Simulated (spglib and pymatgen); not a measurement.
Space group Pm-3m (No. 221); a = b = c = 4.240 Å, α = β = γ = 90.00°

```json
[
 {"atom": "Dy", "site": "1a", "symmetry": "m-3m", "x": "0.0000", "y": "0.0000", "z": "0.0000"},
 {"atom": "Ga", "site": "3c", "symmetry": "4/mm.m", "x": "0.0000", "y": "0.5000", "z": "0.5000"}
]
```

The cell is strained by +3 % along [110]; perpendicular directions and fractional coordinates are kept.

Problem. What space group results, and how do the sites split?

Solution. Orthorhombic, point group mmm (order 8, from 48), Pearson symbol oS8. (No energy is implied.) Sites in one of the equivalent settings:

Space group Cmmm (No. 65); a = 5.997 Å, b = 6.176 Å, c = 4.240 Å, α = 90.00°, β = 90.00°, γ = 90.00°

```tsv
atom	site	symmetry	x	y	z
Dy	2a	mmm	0.0000	0.0000	0.0000
Ga	2b	mmm	0.0000	0.5000	0.0000
Ga	4f	..2/m	0.2500	0.2500	0.5000
```

Structure: Materials Project mp-570291, relaxed with DFT. Analysis: spglib and pymatgen, 0.01 Å.
